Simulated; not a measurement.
# Stack of 1T-SbTeCl under Sb2Se3 quintuple layer, shifted by two thirds of the diagonal in a perpendicular field

What dipole does a perpendicular field induce in the stack of 1T-SbTeCl under Sb2Se3 quintuple layer, shifted by two thirds of the diagonal, and does the gap follow? A positive field points along +c.

Main program and level: unnamed code; plane-wave DFT, r2SCAN-D4, built-in PAW, in the first sound run; inputs show where later runs differ.

Most raw output is cut from this account.

## Step 1: Starting point

The cell holds 8 atoms: 1 Cl, 3 Sb, 1 Te and 3 Se. Its edges and angles: a = 4.095 Å, b = 4.095 Å, c = 57.579 Å, α = 90.0°, β = 90.0°, γ = 120.0°. Regions: layer 1: 1T-SbTeCl, 3 atoms (1 Cl, 1 Sb and 1 Te); layer 2: Sb2Se3 quintuple layer, 5 atoms (3 Se and 2 Sb). Vacuum lies along c.

## Step 2: Relaxation

The starting cell is a guess, so the in-plane lattice and the atoms are relaxed first, with the slab cut off from its images along the normal.

Input file input.yaml:

```yaml
crystal:
  lattice:
    - [4.095, 0.0, 0.0]
    - [-2.0475, 3.5463740285, 0.0]
    - [0.0, 0.0, 57.5789352397]
  atoms:
    - { symbol: Cl, position: [0.6666666667, 0.3333333333, 0.3846892949] }
    - { symbol: Sb, position: [0.0, 0.0, 0.405297943] }
    - { symbol: Te, position: [0.3333333333, 0.6666666667, 0.4346890948] }
    - { symbol: Se, position: [0.0, 0.0, 0.4902649749] }
    - { symbol: Sb, position: [0.3333333333, 0.6666666667, 0.5189212881] }
    - { symbol: Se, position: [0.6666666667, 0.3333333333, 0.5527878399] }
    - { symbol: Sb, position: [0.0, 0.0, 0.5866543919] }
    - { symbol: Se, position: [0.3333333333, 0.6666666667, 0.6153107051] }
  periodic: [true, true, false]
kpoints:
  mp_grid: { grid: [12, 12, 1] }
hamiltonian:
  xc: r2scan
  dispersion: d4
scf:
  occupations: { method: fermi_dirac, width: 0.05 }
  convergence: { dr2_threshold: 1.0e-09 }
relax:
  f_tol: 0.004
  max_steps: 90
  cell: {}
output:
  write_potential: true
  write_density: true
  volumetric_format: npy
```

Started as:

```
$ dft run input.yaml --threads 8 --pin off --max-ram 12288MiB --backend cpu --events-out ev --progress --plain --runs-dir out
```

Wall time 7.3 min (8 threads of Intel Xeon Platinum 8259CL at 2.50GHz (Skylake/Cascade Lake), shared host); peak memory 5 GiB; 55 min of CPU time.

The steps of the relaxation:

```tsv
step	energy less that of the first step (eV)	largest force component (eV/Å)	volume (Å³)
1	0.0000	1.9953	836.18
2	-0.5099	0.6676	837.46
3	-0.6368	0.3676	827.10
4	-0.6435	0.0111	826.64
5	-0.6436	0.0097	825.15
6	-0.6437	0.0036	825.14
7*	-0.6435	0.0036	825.14
```

Relaxation steps marked * repeat the geometry before them on a plane-wave basis chosen anew for their cell, so energy and pressure can jump there.

The run keeps the 6 symmetry operations that it works with, so distortions that break them were not tested.

```tsv
cell as run	before	after	change
a (Å)	4.095	4.068	-0.7 %
b (Å)	4.095	4.068	-0.7 %
```

The atoms that moved most (Å, along periodic axes as changes of fractional coordinates times the final cell, across vacuum about the mean position):

```tsv
atom	dx	dy	dz	length
Cl1	0.000	0.000	-0.369	0.369
Se4	0.000	0.000	0.231	0.231
Se8	0.000	0.000	-0.188	0.188
Te3	0.000	0.000	0.164	0.164
Sb5	0.000	0.000	0.108	0.108
Sb2	0.000	0.000	0.088	0.088
Sb7	0.000	0.000	-0.058	0.058
Se6	0.000	0.000	0.023	0.023
```

Numbers from this step:

```yaml
energy_at_zero_smearing: -44013.8169 eV
```

The lattice constant a goes from 4.095 to 4.068 Å.

## Step 3: Atoms held, field 0

A sawtooth potential applies the field, turning back in the middle of the vacuum. With the dipole correction the typed value is the field outside the slab. The induced dipole is small, so the SCF threshold is tight.

The cell differs from the one that the last finished run ended in (c 57.579 → 31.461 Å).

Input file input.yaml:

```yaml
crystal:
  lattice:
    - [4.0678699016, 0.0, 0.0]
    - [-2.0339349508, 3.5228786741, 0.0]
    - [0.0, 0.0, 31.4605635149]
  atoms:
    - { symbol: Cl, position: [0.6666666667, 0.3333333333, 0.2860724346] }
    - { symbol: Sb, position: [0.0, 0.0, 0.3383344785] }
    - { symbol: Te, position: [0.3333333333, 0.6666666667, 0.3945446958] }
    - { symbol: Se, position: [0.0, 0.0, 0.4983914583] }
    - { symbol: Sb, position: [0.3333333333, 0.6666666667, 0.5469189616] }
    - { symbol: Se, position: [0.6666666667, 0.3333333333, 0.6061793576] }
    - { symbol: Sb, position: [0.0, 0.0, 0.6655989018] }
    - { symbol: Se, position: [0.3333333333, 0.6666666667, 0.7139275654] }
kpoints:
  mp_grid: { grid: [12, 12, 1] }
  band_path:
    path: [[0, 0, 0], [0.5, 0, 0], [0.33333333, 0.33333333, 0], [0, 0, 0]]
    npoints: 16
hamiltonian:
  xc: r2scan
  dispersion: d4
scf:
  occupations: { method: fermi_dirac, width: 0.02585 }
  convergence: { dr2_threshold: 1.0e-10 }
efield:
  axis: 3
  dipole_correction: true
  ramp_position: 0.97
  ramp_width: 0.06
  amplitude: 0
output:
  dos: { projected: true, e_range: [-6, 5] }
  bader: true
  write_potential: true
  write_density: true
  volumetric_format: npy
  elf: true
```

Wall time 77 s (8 threads); peak memory 3.6 GiB.

Numbers from this step:

```yaml
dipole_along_the_normal: 0.09792 e·Å
gap_along_the_path: 0.5395 eV
smallest_direct_gap_along_the_path: 0.5753 eV
step_between_the_vacuum_levels: -1.236 eV
ionisation_energy_upper_face: 5.481 eV
electron_affinity_upper_face: 4.941 eV
ionisation_energy_lower_face: 6.717 eV
gap_the_smaller_of_path_and_mesh: 0.5395 eV
```

Running mean over a fixed 2.8 Å (it still follows the layers) of the planar mean; the ramp of the sawtooth is left out. Electron's electrostatic potential energy less the Fermi level against z:

```tsv
z (Å)	electron's electrostatic potential energy less the Fermi level (eV)
3.5	6.43
4.0	6.43
4.5	6.43
5.0	6.43
5.5	6.43
6.0	6.42
6.5	6.36
7.0	6.00
7.5	4.77
8.0	3.08
8.5	1.61
9.0	-0.184
9.5	-2.19
10.0	-3.47
10.5	-3.71
11.0	-3.38
11.5	-2.88
12.0	-2.05
12.5	-0.496
13.0	1.04
13.5	2.10
14.0	1.90
14.5	1.60
15.0	0.647
15.5	-1.04
16.0	-2.87
16.5	-4.01
17.0	-4.12
17.5	-3.94
18.0	-3.44
18.5	-2.74
19.0	-2.13
19.5	-2.50
20.0	-3.26
20.5	-3.83
21.0	-4.10
21.5	-4.13
22.0	-3.33
22.5	-1.55
23.0	0.338
23.5	2.05
24.0	3.45
24.5	4.56
25.0	5.06
25.5	5.16
26.0	5.19
26.5	5.19
27.0	5.19
27.5	5.19
28.0	5.19
```

The density of states has structure finer than the step of the table below, so its rows give means over 0.25 eV, whole bins alone (the curve runs from -6 to 2.24 eV). Peaks (eV: height): -4.730: 11.1, -3.710: 11.3, -2.390: 13.8, -1.920: 11.5, -1.810: 10.6, -0.930: 12.4, 2.190: 10.9.

Density of states against energy, zero at the Fermi level of the run, which the smearing sets inside the gap; means over each step:

energy (eV), density of states (states/eV a cell) and a bar:
```
    -5.75        2.5 #########
    -5.50        1.4 #####
    -5.25        2.0 #######
    -5.00        3.8 #############
    -4.75        5.3 ###################
    -4.50        5.8 ####################
    -4.25        6.4 ######################
    -4.00        7.4 ##########################
    -3.75        8.5 ##############################
    -3.50        8.3 #############################
    -3.25        7.2 #########################
    -3.00        5.4 ###################
    -2.75        4.0 ##############
    -2.50        6.2 ######################
    -2.25        5.8 ####################
    -2.00        7.7 ###########################
    -1.75        7.0 #########################
    -1.50        3.3 ############
    -1.25        3.9 ##############
    -1.00        5.3 ###################
    -0.75        6.3 ######################
    -0.50        4.3 ###############
    -0.25        0.7 ###
     0.00        0.0 
     0.25        0.0 
     0.50        0.2 #
     0.75        0.4 #
     1.00        2.3 ########
     1.25        3.3 ############
     1.50        3.7 #############
     1.75        5.8 ####################
     2.00        4.2 ###############
```

Projected DOS per atom over height of the atomic layer and energy from the Fermi level. Layers: Cl Sb Te Se Sb Se Sb Se from below.

Ten even steps from '_' (0.00 states/eV) to '@' (2.43 states/eV), each cell a mean:
```
__++::::==__==::
______--**__++--
______..==__==..
________::__::__
________________
________________
________________
::::----..--..--
::::==::..--..--
....--..__::__..
--..**--__==__::
==__**--__**__==
**__**==..==..++
--____--......--
##....==::::::==
@@--::++--::--++
##--::--::------
--::..----------
--::::::::--::::
::::......::..__
________......__
______....::....
```
Columns: height of the atomic layer (Å) from 9 to 22.5 (not evenly spaced); rows upwards: energy from the Fermi level (eV) from -5.96 to 2.23.

Electronic bands along the path, in eV, zero at the Fermi level of the run, which the smearing sets inside the gap:

```tsv
point	band 55	band 56	band 57	band 58	band 59	band 60	band 61	band 62
Γ	-1.02	-0.87	-0.87	-0.32	0.25	1.11	1.11	1.74
halfway	-1.75	-1.39	-0.65	-0.47	0.96	1.76	1.93	2.21
M	-1.95	-1.73	-1.51	-0.95	0.97	1.93	2.04	2.42
halfway	-1.99	-1.62	-0.97	-0.70	1.63	1.71	2.40	2.64
K	-2.10	-1.18	-0.98	-0.74	1.59	2.43	2.44	2.46
halfway	-1.73	-1.02	-0.77	-0.45	1.33	1.75	2.18	2.45
Γ	-1.02	-0.87	-0.87	-0.32	0.25	1.11	1.11	1.74
```

ELF in the ca plane at fractional y = 0.667, with atoms of Te and Sb and Se within 0.2 Å of it. It is the smooth field of the valence electrons, not physical close to the nuclei.

Ten even steps from '0' (0.00) to '9' (0.76), each cell a mean:
```
00000000000000013688743344444443100379986421
00000000000000014689853344432110001589987410
00000000000000013688753344444433100479986421
00000000000000002466532244677888610157765444
00000000000000000123211135787678951023444444
00000000000000000000000025764247983001234322
00000000000000000000000025641015894000134100
00000000000000000000000025641005895000133100
00000000000000000000000025753236993001234311
00000000000000000122210125776678961013344444
00000000000000001356531245678888620146765444
```
Columns run along c (16.0 Å, from fractional 0.06 to 0.57 of the cell), rows up along a (4.1 Å). Atoms in or near the plane, at fractional coordinates: Te at (0.39, 0.33), Sb at (0.55, 0.33).

Valence density in the ca plane at fractional y = 0.667, with atoms of Te and Sb and Se within 0.2 Å of it. It is the smooth field of the valence electrons, not physical close to the nuclei.

Ten steps, logarithmic in the rise over the least value, from '0' (0 e/Å³) to '9' (15 e/Å³), each cell a mean:
```
00000000000000111111111111000001122111111122
00000000000001122222211100000001122111001122
00000000000001122112211111000001122111111122
00000000000000111111111222110000111111111111
00000000000000000001112333211000011223322111
00000000000000000000123577431000001247642100
00000000000000000000124799632000001379963100
00000000000000000000124799732000001379973100
00000000000000000000123577531000001357753100
00000000000000000001112344321000011233332111
00000000000000111111112222110000111112111111
```
Columns run along c (16.0 Å, from fractional 0.11 to 0.62 of the cell), rows up along a (4.1 Å). Atoms in or near the plane, at fractional coordinates: Te at (0.39, 0.33), Sb at (0.55, 0.33).

Electrostatic potential energy in the ca plane at fractional y = 0.667, with atoms of Te and Sb and Se within 0.2 Å of it. With pseudopotentials it is smooth inside the atoms' cores, unlike the true potential.

Ten even steps from '0' (-25 eV) to '9' (7 eV), each cell a mean:
```
99999999999999988876678888999999888888888888
99999999999999988876668899999998877888888877
99999999999999988876678888999999888888888888
99999999999999999887778777889999888877778888
99999999999999999988886433578999988642247889
99999999999999999998874376358999987400004789
99999999999999999999862799637999986200002789
99999999999999999999862799737999986200002789
99999999999999999998873487348999987300004789
99999999999999999988886322478999988631146889
99999999999999999887788777889999888876678888
```
Columns run along c (16.0 Å, from fractional 0.11 to 0.62 of the cell; values clipped at the 3rd and 97th percentile), rows up along a (4.1 Å). Atoms in or near the plane, at fractional coordinates: Te at (0.39, 0.33), Sb at (0.55, 0.33).

The gap is 0.54 eV, with the valence edge 5.48 eV and the conduction edge 4.94 eV under the upper vacuum level. Spin-orbit coupling, left out in this run, matters for the bands of elements this heavy.

## Step 4: Single point, field 0.03 V/Å

input.yaml: that of step 3 with these lines changed.

```diff
@@ -30,6 +30,4 @@
   ramp_width: 0.06
-  amplitude: 0
+  amplitude: 0.03
 output:
-  dos: { projected: true, e_range: [-6, 5] }
-  bader: true
   write_potential: true
@@ -37,2 +35 @@
   volumetric_format: npy
-  elf: true
```

Elapsed: 67 s, on 8 threads; peak memory 3.4 GiB; 8.4 min of CPU time.

The dipole is 0.132 e·Å, 0.0336 e·Å from its value without field, and the gap 0.552 eV.

## Step 5: Single point, field -0.03 V/Å

input.yaml: that of step 4 with these lines changed.

```diff
@@ -30,3 +30,3 @@
   ramp_width: 0.06
-  amplitude: 0.03
+  amplitude: -0.03
 output:
```

Run time: 67 s. Hardware: 8 threads; peak memory 3.4 GiB.

The dipole is 0.0643 e·Å, -0.0336 e·Å from its value without field, and the gap 0.527 eV.

## Step 6: Single point, field 0.15 V/Å

input.yaml: that of step 5 with these lines changed.

```diff
@@ -28,5 +28,5 @@
   dipole_correction: true
-  ramp_position: 0.97
-  ramp_width: 0.06
-  amplitude: -0.03
+  ramp_position: 0.965
+  ramp_width: 0.0757
+  amplitude: 0.15
 output:
```

Wall time 64 s (8 threads); peak memory 3.4 GiB.

The dipole is 0.266 e·Å, 0.168 e·Å from its value without field, and the gap 0.597 eV.

## Step 7: Atoms held, field 0.25 V/Å

input.yaml: that of step 6 with these lines changed.

```diff
@@ -30,3 +30,3 @@
   ramp_width: 0.0757
-  amplitude: 0.15
+  amplitude: 0.25
 output:
```

The job ended after 61 s (8 threads; peak memory 3.4 GiB).

The dipole is 0.377 e·Å, 0.280 e·Å from its value without field, and the gap 0.630 eV.

## Step 8: Single point, field -0.25 V/Å

input.yaml: that of step 7 with these lines changed.

```diff
@@ -30,4 +30,6 @@
   ramp_width: 0.0757
-  amplitude: 0.25
+  amplitude: -0.25
 output:
+  dos: { projected: true, e_range: [-6, 5] }
+  bader: true
   write_potential: true
@@ -35 +37,2 @@
   volumetric_format: npy
+  elf: true
```

The job ended after 70 s (8 threads; peak memory 3.6 GiB; 8.8 min of CPU time).

The dipole is -0.183 e·Å, -0.281 e·Å from its value without field, and the gap 0.430 eV.

## Step 9: Response, atoms held

This step: plane-wave DFT, r2SCAN-D4, built-in PAW; response to a field along the normal, atoms held.

The dipoles give the slope, and the difference of two potentials shows where the field is screened.

This step gave:

```
equivalent conductor thickness p/(ε₀AE) : 14.15 Å
distance between the outer atoms        : 13.46 Å
```

Table of dipole of the cell by applied field:

```tsv
applied field (V/Å)	dipole of the cell (e·Å)
-0.250	-0.183
-0.030	0.0643
0.000	0.0979
0.030	0.132
0.150	0.266
0.250	0.377
```

Local field over the applied field, running mean. From the potentials at -0.03 and 0.03 V/Å; running mean over 2.5 Å. Table of local field over applied field by z:

```tsv
z (Å)	local field over applied field
5	0.999
6	0.988
7	0.893
8	0.615
9	0.288
10	0.0957
11	0.0276
12	0.0385
13	0.180
14	0.296
15	0.234
16	0.0712
17	0.0166
18	0.0228
19	0.0288
20	0.0289
21	0.0192
22	0.0763
23	0.332
24	0.682
25	0.926
26	0.991
27	0.999
```

Electrons, planar mean, per unit field. Table of induced electron density by z:

z (Å), induced electron density (e/Å³ per V/Å) and a bar from the least value:
```
        5    0.00000 #############
        6    0.00004 #############
        7    0.00054 ################
        8    0.00306 ##############################
        9    0.00136 ####################
       10    0.00006 #############
       11    0.00067 ################
       12   -0.00026 ###########
       13   -0.00131 #####
       14   -0.00063 #########
       15    0.00187 #######################
       16    0.00060 ################
       17   -0.00048 ##########
       18    0.00001 #############
       19    0.00005 #############
       20   -0.00009 ############
       21    0.00057 ################
       22   -0.00090 #######
       23   -0.00220 
       24   -0.00222 
       25   -0.00036 ###########
       26   -0.00004 ############
       27    0.00000 #############
```

The smaller of the gaps on the path and on the k-mesh, counted as 0 under 0.03 eV. The gap by applied field:

```tsv
applied field (V/Å)	gap (eV)
-0.250	0.43
-0.030	0.527
0.000	0.539
0.030	0.552
0.150	0.597
0.250	0.630
```

By hand: between -0.03 and 0.03 V/Å the dipole changes by 0.06723 e·Å, a slope of 1.120 e·Å²/V. A perfect conductor of thickness t has p = ε₀AEt, so t = 180.95 × 1.120 / 14.331 = 14.15 Å (e/ε₀ = 180.95 V·Å, A in Å²).

The induced dipole is that of a conductor 14.15 Å thick.

## Step 10: Same geometry, cutoff 420 eV, functional LDA

This step: plane-wave DFT, LDA, built-in PAW.

The geometry is kept and the functional is LDA; other changes against the main runs: SCF threshold 1.0e-10 → 1.0e-09 eV, cutoff 500 → 420, k-mesh 12×12×1 → 6×6×1 and no dispersion term, which doesn't act on the electrons.

input.yaml: that of step 8 with these lines changed.

```diff
@@ -15,12 +15,8 @@
 kpoints:
-  mp_grid: { grid: [12, 12, 1] }
-  band_path:
-    path: [[0, 0, 0], [0.5, 0, 0], [0.33333333, 0.33333333, 0], [0, 0, 0]]
-    npoints: 16
+  mp_grid: { grid: [6, 6, 1] }
 hamiltonian:
-  xc: r2scan
-  dispersion: d4
+  xc: lda
 scf:
   occupations: { method: fermi_dirac, width: 0.02585 }
-  convergence: { dr2_threshold: 1.0e-10 }
+  convergence: { dr2_threshold: 1.0e-09 }
 efield:
@@ -30,6 +26,4 @@
   ramp_width: 0.0757
-  amplitude: -0.25
+  amplitude: 0.1
 output:
-  dos: { projected: true, e_range: [-6, 5] }
-  bader: true
   write_potential: true
@@ -37,2 +31 @@
   volumetric_format: npy
-  elf: true
```

Run time: 7.2 s. Hardware: 8 threads; peak memory 1.3 GiB.

This step gave:

```
dipole along the normal : 0.2001 e·Å
```

The dipole is 0.200 e·Å.

## Step 11: Same geometry, cutoff 420 eV, functional LDA (run 2)

The same run in the opposite field.

input.yaml: that of step 10 with these lines changed.

```diff
@@ -26,3 +26,3 @@
   ramp_width: 0.0757
-  amplitude: 0.1
+  amplitude: -0.1
 output:
```

Wall time 6.8 s (8 threads); peak memory 1.3 GiB.

The dipole is -0.0290 e·Å.

## Step 12: Response at this level

This step: plane-wave DFT, LDA, built-in PAW; response to a field along the normal, atoms held.

The two signs of the field give the slope at this level.

Numbers from this step:

| Item | Value |
| --- | --- |
| equivalent conductor thickness p/(ε₀AE) | 14.46 Å |

The induced dipole is that of a conductor 14.46 Å thick.

## Step 13: Same geometry, cutoff 420 eV, functional PBE

This step: plane-wave DFT, PBE, built-in PAW.

The geometry is kept and the functional is PBE; other changes against the main runs: SCF threshold 1.0e-10 → 1.0e-09 eV, cutoff 500 → 420, k-mesh 12×12×1 → 6×6×1 and no dispersion term, which doesn't act on the electrons.

input.yaml: that of step 11 with these lines changed.

```diff
@@ -17,3 +17,3 @@
 hamiltonian:
-  xc: lda
+  xc: pbe
 scf:
@@ -26,3 +26,3 @@
   ramp_width: 0.0757
-  amplitude: -0.1
+  amplitude: 0.1
 output:
```

It took 7 s on 8 threads; peak memory 1.4 GiB.

The dipole is 0.203 e·Å.

## Step 14: Same geometry, cutoff 420 eV, functional PBE (run 2)

input.yaml: that of step 13 with these lines changed.

```diff
@@ -26,3 +26,3 @@
   ramp_width: 0.0757
-  amplitude: 0.1
+  amplitude: -0.1
 output:
```

Run time: 7.2 s. Hardware: 8 threads; peak memory 1.3 GiB; 51 s of CPU time.

The dipole is -0.0247 e·Å.

## Step 15: Response at this level

This step: plane-wave DFT, PBE, built-in PAW; response to a field along the normal, atoms held.

The induced dipole is that of a conductor 14.39 Å thick.

[end of part 1 of 2]

[Logs are printed without paths, hosts, clocks, repeated set-up lines and the standing remarks that a program may print on its own settings, such as how far it seeks lower states.]

[Hosts, paths, dates, database ids (printed as entryN), source tags and the programs' standing remarks are cut or masked in the printed files.]

[Maps of the electrostatic potential energy from the program leave out the sawtooth potential of an applied field or a dipole correction, so their vacuum need not be flat; planar profiles and work functions include it.]

[The density of states shown here was stored with 400 of the rows of the run's finer table, so its peaks can read low, often by over a quarter, or be missed, and its means over a window can be off by a tenth or more.]
